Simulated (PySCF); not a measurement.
Gas-phase reaction: 2 AlH₃.NH₃ ⇌ Al₂H₆ + 2 N + 3 H₂

Computed with PySCF and rigid-rotor harmonic-oscillator thermochemistry at 1 bar. † marks an energy on the PBE0/def2-TZVP geometry and frequencies; other levels use their own. CCSD(T) freezes the core. Open shells (unrestricted): N (multiplicity 4); the rest are closed-shell singlets. B3LYP is the form with VWN-RPA correlation. Adducts (AlH₃.NH₃) have no counterpoise correction, and HF, PBE, BLYP, B3LYP and PBE0 lack dispersion. AlH₃.NH₃, Al₂H₆: computed as isolated molecules; such fragments, hydroxides, amides, oligomers or adducts are transient or little studied in the gas. CCSD(T) isn't extrapolated to the basis-set limit.

```tsv
level	ΔH°(298 K), kJ
B3LYP/def2-TZVP†	[?]
BLYP/def2-TZVP†	1116
CCSD(T)/def2-TZVPP†	[?]
HF/def2-TZVP†	628
M06-2X/def2-TZVP†	[?]
PBE/def2-SVP	1227
PBE0/def2-SVP†	1176
ωB97X-V/def2-TZVP†	[?]
```

Complete the blanks.


- B3LYP/def2-TZVP†, ΔH°(298 K), kJ: 1113
- CCSD(T)/def2-TZVPP†, ΔH°(298 K), kJ: 1063
- M06-2X/def2-TZVP†, ΔH°(298 K), kJ: 1110
- ωB97X-V/def2-TZVP†, ΔH°(298 K), kJ: 1140
